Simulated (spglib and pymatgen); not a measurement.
Simulated powder pattern, Fe Kα, λ = 1.93735 Å (kinematic, ideal powder, no thermal factors, no anomalous dispersion; the 14 strongest lines at most, above 1 %, up to 2θ = 90°):

```
2θ (°)  I/Imax (%)
------  ----------
17.20           25
22.56           17
23.20           13
31.56          100
33.03           50
34.80           36
35.15           24
38.13           14
38.21           25
39.04           31
42.91           25
45.34           18
46.39           20
65.89           12
```

### Question
To which candidate does the pattern belong?
A) HoWBrO4, P-1 (No. 2), a = 6.9870 Å, b = 7.2992 Å, c = 11.0200 Å, α = 103.82°, β = 108.00°, γ = 94.29°
B) ErWBrO4, P-1 (No. 2), a = 6.9312 Å, b = 7.1873 Å, c = 10.7988 Å, α = 102.29°, β = 108.47°, γ = 95.16°
C) TbWBrO4, P-1 (No. 2), a = 7.0072 Å, b = 7.3494 Å, c = 11.1295 Å, α = 104.72°, β = 107.86°, γ = 93.43°
D) BiW2(Br4O)2, P-1 (No. 2), a = 7.7988 Å, b = 9.4147 Å, c = 11.6391 Å, α = 89.42°, β = 80.30°, γ = 88.52°

### Answer
B, ErWBrO4, P-1 (No. 2), a = 6.9312 Å, b = 7.1873 Å, c = 10.7988 Å, α = 102.29°, β = 108.47°, γ = 95.16°

Other candidates: HoWBrO4, DFT-relaxed, Materials Project mp-1192451; BiW2(Br4O)2, DFT-relaxed, Materials Project mp-1192987; TbWBrO4, DFT-relaxed, Materials Project mp-1192573.

The structure is the DFT-relaxed one (GGA, GGA+U or r2SCAN) of Materials Project entry mp-1192576. By spglib and pymatgen, symprec 0.01 Å.
